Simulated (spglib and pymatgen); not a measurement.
```cif
data_Ba4Bi2La2O12
_chemical_formula_sum 'Ba4 La2 Bi2 O12'
_space_group_name_H-M_alt 'C2/m'
_space_group_IT_number 12
_space_group_name_Hall '-C 2y'
_cell_length_a 10.85266
_cell_length_b 6.28939
_cell_length_c 6.32250
_cell_angle_alpha 90.000
_cell_angle_beta 125.056
_cell_angle_gamma 90.000
loop_
_space_group_symop_operation_xyz
  'x, y, z'
  '-x, -y, -z'
  '-x, y, -z'
  'x, -y, z'
  'x+1/2, y+1/2, z'
  '-x+1/2, -y+1/2, -z'
  '-x+1/2, y+1/2, -z'
  'x+1/2, -y+1/2, z'
loop_
_atom_site_label
_atom_site_type_symbol
_atom_site_symmetry_multiplicity
_atom_site_Wyckoff_symbol
_atom_site_fract_x
_atom_site_fract_y
_atom_site_fract_z
_atom_site_occupancy
Ba1 Ba 4 i 0.24863 0.00000 0.24097 1
La1 La 2 c 0.50000 0.50000 0.50000 1
Bi1 Bi 2 b 0.00000 0.50000 0.00000 1
O1 O 8 j 0.46016 0.23899 0.19700 1
O2 O 4 i 0.26337 0.00000 0.69165 1
```

Problem. Do the factor-group analysis of the Γ-point phonons.

Solution. Point group 2/m, 10 atoms in the primitive cell, 30 modes. Γ = 7Ag + 5Bg + 7Au + 11Bu. Acoustic: Au + 2Bu. IR active: 6Au + 9Bu. Raman active: 7Ag + 5Bg. Silent: none. (Labels as in phonopy's character tables, standard setting.)

The structure is the DFT-relaxed one (GGA, GGA+U or r2SCAN) of Materials Project entry mp-1078409. (spglib and pymatgen; tolerance 0.01 Å.)
